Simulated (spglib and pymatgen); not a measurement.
# Rb₂NaCoF₆ in Fm-3m

Space group Fm-3m (No. 225); a = 8.466 Å, b = 8.466 Å, c = 8.466 Å, α = 90.00°, β = 90.00°, γ = 90.00°

```csv
atom,site,symmetry,x,y,z
Rb,8c,-43m,0.2500,0.2500,0.2500
Na,4b,m-3m,0.5000,0.5000,0.5000
Co,4a,m-3m,0.0000,0.0000,0.0000
F,24e,4m.m,0.0000,0.0000,0.2228
```

### Question
Generate every atomic position in the conventional cell.

### Answer
40 atoms, in fractional coordinates:

```json
[
 {"atom": "Rb", "x": "0.2500", "y": "0.2500", "z": "0.2500"},
 {"atom": "Rb", "x": "0.2500", "y": "0.2500", "z": "0.7500"},
 {"atom": "Rb", "x": "0.2500", "y": "0.7500", "z": "0.2500"},
 {"atom": "Rb", "x": "0.2500", "y": "0.7500", "z": "0.7500"},
 {"atom": "Rb", "x": "0.7500", "y": "0.2500", "z": "0.2500"},
 {"atom": "Rb", "x": "0.7500", "y": "0.2500", "z": "0.7500"},
 {"atom": "Rb", "x": "0.7500", "y": "0.7500", "z": "0.2500"},
 {"atom": "Rb", "x": "0.7500", "y": "0.7500", "z": "0.7500"},
 {"atom": "Na", "x": "0.0000", "y": "0.0000", "z": "0.5000"},
 {"atom": "Na", "x": "0.0000", "y": "0.5000", "z": "0.0000"},
 {"atom": "Na", "x": "0.5000", "y": "0.0000", "z": "0.0000"},
 {"atom": "Na", "x": "0.5000", "y": "0.5000", "z": "0.5000"},
 {"atom": "Co", "x": "0.0000", "y": "0.0000", "z": "0.0000"},
 {"atom": "Co", "x": "0.0000", "y": "0.5000", "z": "0.5000"},
 {"atom": "Co", "x": "0.5000", "y": "0.0000", "z": "0.5000"},
 {"atom": "Co", "x": "0.5000", "y": "0.5000", "z": "0.0000"},
 {"atom": "F", "x": "0.0000", "y": "0.0000", "z": "0.2228"},
 {"atom": "F", "x": "0.0000", "y": "0.0000", "z": "0.7772"},
 {"atom": "F", "x": "0.0000", "y": "0.2228", "z": "0.0000"},
 {"atom": "F", "x": "0.0000", "y": "0.2772", "z": "0.5000"},
 {"atom": "F", "x": "0.0000", "y": "0.5000", "z": "0.2772"},
 {"atom": "F", "x": "0.0000", "y": "0.5000", "z": "0.7228"},
 {"atom": "F", "x": "0.0000", "y": "0.7228", "z": "0.5000"},
 {"atom": "F", "x": "0.0000", "y": "0.7772", "z": "0.0000"},
 {"atom": "F", "x": "0.2228", "y": "0.0000", "z": "0.0000"},
 {"atom": "F", "x": "0.2228", "y": "0.5000", "z": "0.5000"},
 {"atom": "F", "x": "0.2772", "y": "0.0000", "z": "0.5000"},
 {"atom": "F", "x": "0.2772", "y": "0.5000", "z": "0.0000"},
 {"atom": "F", "x": "0.5000", "y": "0.0000", "z": "0.2772"},
 {"atom": "F", "x": "0.5000", "y": "0.0000", "z": "0.7228"},
 {"atom": "F", "x": "0.5000", "y": "0.2228", "z": "0.5000"},
 {"atom": "F", "x": "0.5000", "y": "0.2772", "z": "0.0000"},
 {"atom": "F", "x": "0.5000", "y": "0.5000", "z": "0.2228"},
 {"atom": "F", "x": "0.5000", "y": "0.5000", "z": "0.7772"},
 {"atom": "F", "x": "0.5000", "y": "0.7228", "z": "0.0000"},
 {"atom": "F", "x": "0.5000", "y": "0.7772", "z": "0.5000"},
 {"atom": "F", "x": "0.7228", "y": "0.0000", "z": "0.5000"},
 {"atom": "F", "x": "0.7228", "y": "0.5000", "z": "0.0000"},
 {"atom": "F", "x": "0.7772", "y": "0.0000", "z": "0.0000"},
 {"atom": "F", "x": "0.7772", "y": "0.5000", "z": "0.5000"}
]
```

Structure: Materials Project mp-559563, relaxed with DFT. (spglib and pymatgen; tolerance 0.01 Å.)
